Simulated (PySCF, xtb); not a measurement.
B(All)(Cl)(H) (C3H6BCl), SMILES C=CCBCl.

Coordinates come from a ωB97X-D3(BJ)/def2-SVP optimisation. One conformer was computed; it need not be the lowest.

Calculation: PySCF with C-PCM-B3LYP/def2-SVP.

The values are the electrostatic part of the solvation free energy, E(continuum) − E(gas) at the gas-phase geometry, in a cavity of scaled van der Waals radii (PySCF's table); cavitation and dispersion terms are not included. In vacuum the orbital gap is 5.71 eV. The dipole moment in vacuum is 0.81 D.

Problem. Estimate the values in water (ε = 78.36), benzene (ε = 2.27), ethylethanoate (ε = 5.99). (The exact figures need the calculation; the answer reports its results.)

Solution. 
```tsv
solvent	ε	ΔG(elec) (kcal/mol)	dipole (D)	gap (eV)
water	78.36	-1.7	1.05	5.74
benzene	2.27	-0.9	0.93	5.73
ethylethanoate	5.99	-1.4	1.00	5.74
```

For comparison, GFN2-xTB/ALPB(water) (xtb, at the GFN2-xTB geometry, all terms of that model) gives -1.5 kcal/mol.
